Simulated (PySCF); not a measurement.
B3LYP has the VWN-RPA correlation part, as in Gaussian. Delta-SCF ions had no search for a lower state. Excitations are Tamm–Dancoff values on a coarser integration grid. The basis has no diffuse functions, so Rydberg states are missing or too high.

Cartesian coordinates (Å):
SMILES: CO[SiH2]O
```xyz
10

C     -1.4545    -0.5161     0.4348
O     -0.0876    -0.2277     0.6064
Si     0.8233     0.5933    -0.4796
O      2.4022     0.3515    -0.1360
H     -1.7294    -1.3095     1.1322
H     -1.6737    -0.8581    -0.5839
H     -2.0747     0.3612     0.6480
H      0.6234     2.0582    -0.3869
H      0.4550     0.1003    -1.8382
H      2.7159    -0.5532    -0.1019
```
Charge 0, multiplicity 1.

Q: Give the dipole moment, S1 oscillator strength, T1 excitation (TDA), LUMO and vertical ionisation energy (Delta-SCF) at the level B3LYP-D3(BJ)/def2-TZVP // PBE0-D4/def2-TZVP run with PySCF 2.14.0.

A: 
| Quantity | Value |
|---|---|
| dipole moment | 1.88 D |
| S1 oscillator strength | 0.005 |
| T1 excitation (TDA) | 6.91 eV |
| LUMO | 0.26 eV |
| vertical ionisation energy (Delta-SCF) | 10.36 eV |
